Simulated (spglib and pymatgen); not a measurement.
## Mg$_{2}$SnS$_{4}$ structure problem

Space group Pnma (No. 62); a = 12.9995 Å, b = 7.5414 Å, c = 6.2421 Å, α = β = γ = 90.00°

```csv
atom,site,symmetry,x,y,z
Mg,4a,-1,0.0000,0.0000,0.0000
Mg,4c,.m.,0.2298,0.7500,0.4947
Sn,4c,.m.,0.0906,0.2500,0.4231
S,4c,.m.,0.0920,0.2500,0.8016
S,4c,.m.,0.4250,0.2500,0.2506
S,8d,1,0.1687,0.0043,0.2404
```

Primitive lattice vectors (Å):
```
12.9995   0.0000   0.0000
 0.0000   7.5414   0.0000
 0.0000   0.0000   6.2421
```

Q: Compute the reciprocal basis b1, b2, b3 (a_i·b_j = 2π δ_ij).

A: rows in 1/Å:
```
0.4833  0.0000  0.0000
0.0000  0.8332  0.0000
0.0000  0.0000  1.0066
```

Zone volume 0.4053 Å⁻³.

Q: Reduce the Γ-centred 3×5×6 Monkhorst–Pack mesh by symmetry and time reversal: how many points are left?

A: 24 of 90.

Structure: Materials Project mp-1193355, relaxed with DFT. By spglib and pymatgen, symprec 0.01 Å.
